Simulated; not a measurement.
A user runs the unnamed code on Cs2CaCl4 (I4/mmm, 7 atoms in the cell) and asks whether the run is sound. The aim is a self-consistent single point with DFT, LDA (PW92), plane waves, default PAW files made with PBE.

Cell that was meant: a = 9.2978 Å, b = 9.2978 Å, c = 9.2978 Å, α = 146.88°, β = 146.88°, γ = 47.55°.

Part of the input:

Input for the unnamed code:
```yaml
crystal:
  lattice:
    - [-1.40245500, 1.40245500, 4.50271800]
    - [1.40245500, -1.40245500, 4.50271800]
    - [1.40245500, 1.40245500, -4.50271800]
  atoms:
    - { symbol: Cs, position: [0.35648000, 0.35648000, 0.00000000] }
    - { symbol: Cs, position: [0.64352000, 0.64352000, 0.00000000] }
    - { symbol: Ca, position: [0.00000000, 0.00000000, 0.00000000] }
    - { symbol: Cl, position: [0.15765000, 0.15765000, 0.00000000] }
    - { symbol: Cl, position: [0.84235000, 0.84235000, 0.00000000] }
    - { symbol: Cl, position: [0.50000000, 0.00000000, 0.50000000] }
    - { symbol: Cl, position: [0.00000000, 0.50000000, 0.50000000] }
basis:
  ecutwfc: 420.0
kpoints:
```

Output, abridged:

```
WARN dft: RAYON_NUM_THREADS=1 ignored (pool sized by the plan → 1); use --threads N
   [... lines left out ...]
PAW frozen core: Cl, regenerated for the run's functional, and the local potential with it
Initial density: superposition of atomic densities (neutral atoms: chi_scale 0, normalization atom), corrected by the library's trained network
Initial wavefunctions: pseudopotential atomic-orbital guess
Eigensolver: davidson
Functional: x = slater, c = lda
SCF iter   1: F=—  HF=-23150.007194 eV  |F-HF|=—  |Δ(HF+E_count)|=         —  Δρ=4.89e0  dr2=1.18e4  ethr=1.77e-3  ⟨swp⟩=47.7  Hψ=21627  notcnv=57  defer=126
all-band conjugate gradients solve this SCF's bands
   [... lines left out ...]
WARN: the bands overlap at the fill by count (28 filled at each k-point of a channel) …
SCF 1 converged in 13 iterations: F = -16734.340489 eV  dr2 = 2.21e-8
Free energy (F): -16734.340489 eV
Internal energy: -16734.340489 eV  (E = F + TS)
E sigma→0 (E₀):  -16734.340489 eV
Fermi energy:    51.948927 eV
--- Forces (eV/Å), atoms counted from 1 ---
  atom   1  Cs     0.00000000    -0.00000000   -16.46432031
  atom   2  Cs     0.00000000    -0.00000000    16.46432031
  atom   3  Ca    -0.00000000     0.00000000    -0.00000000
  atom   4  Cl     0.00000000     0.00000000    33.77365002
  atom   5  Cl     0.00000000     0.00000000   -33.77365002
  atom   6  Cl     0.00000000     0.00000000     0.00000000
  atom   7  Cl    -0.00000000     0.00000000    -0.00000000
--- Stress (GPa, compression-positive) ---
     1729.457037       0.000000       0.000000
        0.000000    1729.457037       0.000000
        0.000000       0.000000    1859.173924
  P = ⅓ Tr σ = 1772.6960 GPa (17726.960 kbar)
  The stress holds the Pulay correction. Without it, at fixed plane waves, as pw.x and ABINIT print it: P = 1772.2784 GPa
```

Problem. Is this run sound? If not, what is wrong?

Solution. The run is not sound. The fault is this: lattice multiplied by the bohr radius once too often. Bohr and ångström differ by a factor of 1.89; the cell that the program reads is then far too large or far too small. To fix it, give the lengths in the unit that the key or card expects. The run converged in 13 iterations without an error; against the sound input the free energy rises by 34.3 eV/atom, the pressure goes from -1.23 to 1773 GPa, the largest force goes from 0.054 to 33.77 eV/Å and no clean gap remains on the mesh (levels overlap or are partly filled), against 4.90 eV before. The full log also holds (shortened here): “WARN: iter 1: σ=0 fill of 28 bands saw a band overlap (occupied 1.0123 eV > unoccupied -3.8687 eV) — on an unconverged iterate often a transient of an (band_overlap_at_count)”.

The sound input it was made from differs as follows (other fixes are possible):
```diff
-    - [-1.40245500, 1.40245500, 4.50271800]
-    - [1.40245500, -1.40245500, 4.50271800]
-    - [1.40245500, 1.40245500, -4.50271800]
+    - [-2.65025600, 2.65025600, 8.50890300]
+    - [2.65025600, -2.65025600, 8.50890300]
+    - [2.65025600, 2.65025600, -8.50890300]
```

With that input, the run converged in 7 iterations: free energy E − TS (on the zero of these files) -16974.2354 eV; top of the valence band (on the code's own zero) 1.61 eV; gap on the k-point mesh 4.90 eV; pressure -1.23 GPa; largest force (vector length) 0.054 eV/Å (DFT, LDA (PW92), plane waves, default PAW files made with PBE).

On the sound input: the starting cell comes from a database of computed structures (which also holds hypothetical and non-ambient phases and stackings), without a prior relaxation at this level. Its lattice was rescaled by a random factor within 2.5 % of one. The unnamed code's pressure includes its estimate of the finite-basis (Pulay) stress.
